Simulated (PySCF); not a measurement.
Gas-phase reaction: GaH3.NH3 → GaNH2 + 4 H

Energies from PySCF, thermal terms from the rigid-rotor harmonic-oscillator model, ideal gas at 1 bar. † marks an energy on the PBE0/def2-TZVP geometry and frequencies; other levels use their own. 6-31G* has spherical d functions here. Open shells (unrestricted): H (multiplicity 2); the rest are closed-shell singlets. B3LYP is the form with VWN-RPA correlation. Ga: all electrons, no relativistic terms. Adducts (GaH3.NH3) have no counterpoise correction, and HF, PBE, BLYP, B3LYP and PBE0 lack dispersion. GaH3.NH3, GaNH2: computed as isolated molecules; such fragments, hydroxides, amides, oligomers or adducts are transient or little studied in the gas. The harmonic model lacks anharmonicity and excited electronic states, which grow with temperature; levels with a mode under 35 cm⁻¹ are left out. Soft modes under 120 cm⁻¹ make the harmonic entropy rough for GaH3.NH3.

ΔH° and ΔS° at 298 K: B3LYP/6-31G* 948 kJ, 427 J/K; B3LYP/def2-TZVP† 941 kJ, 427 J/K; BLYP/def2-TZVP† 907 kJ, 427 J/K.

Question: With the heat capacities included, give log10 K (1 bar) at 800, 1000, 1200, 1800, 2500 K from B3LYP/6-31G*, B3LYP/def2-TZVP†, BLYP/def2-TZVP†.

Answer: 
```
T (K)  B3LYP/6-31G*  B3LYP/def2-TZVP†  BLYP/def2-TZVP†
-----  ------------  ----------------  ---------------
800           -38.8             -38.3            -36.1
1000          -26.2             -25.8            -24.1
1200          -17.8             -17.5            -16.0
1800           -3.7              -3.5             -2.5
2500            4.1               4.3              5.0
```
